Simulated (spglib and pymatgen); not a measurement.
**Ti₅Mn₇ in P-3m1**

Space group P-3m1 (No. 164); a = 5.1227 Å, b = 5.1227 Å, c = 7.7439 Å, α = 90.00°, β = 90.00°, γ = 120.00°

```
atom  site  symmetry       x       y       z
----  ----  --------  ------  ------  ------
Ti      2d       3m.  0.3333  0.6667  0.4340
Ti      2d       3m.  0.3333  0.6667  0.0607
Ti      1b      -3m.  0.0000  0.0000  0.5000
Mn      6i       .m.  0.3441  0.1720  0.2414
Mn      1a      -3m.  0.0000  0.0000  0.0000
```

The cell is strained by -3 % along [010]; perpendicular directions and fractional coordinates are kept.

Question: Which space group has the crystal after this change?

Answer: Monoclinic, point group 2/m (order 4, from 12), Pearson symbol mS24. Geometry alone; nothing is said of energy. Sites in one of the equivalent settings:

Space group C2/m (No. 12); a = 8.8727 Å, b = 4.9690 Å, c = 7.7439 Å, α = β = γ = 90.00°

```tsv
atom	site	symmetry	x	y	z
Ti	4i	m	0.3333	0.0000	0.5660
Ti	4i	m	0.1667	0.5000	0.0607
Ti	2c	2/m	0.5000	0.5000	0.5000
Mn	4i	m	0.1720	0.0000	0.2414
Mn	8j	1	0.4140	0.2420	0.2414
Mn	2a	2/m	0.0000	0.0000	0.0000
```

Structure: Materials Project mp-1217189, relaxed with DFT. (spglib and pymatgen; tolerance 0.01 Å.)
